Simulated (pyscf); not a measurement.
PySCF, gas phase, ωB97X-D3(BJ)/def2-SVP geometries.

Task: For the elementary gas-phase step [HN=Si–NH₂]• (SMILES N=[Si]N) → [N=SiH–NH₂]• (SMILES [N]=[SiH]N) (doublet surface; H–N broken, H–Si formed), what barrier and reaction energy does ωB97M-D3(BJ)/def2-TZVP give, measured from the reactant's lowest minimum found?

Result: ΔE‡ = 61.3 kcal/mol, ΔE = +28.1 kcal/mol. Zero-point energy shifts the barrier by -3.4 kcal/mol. It is a hydrogen shift, with an imaginary mode of 1490i cm⁻¹. This is the saddle that the search found; another between the same sides may lie lower.
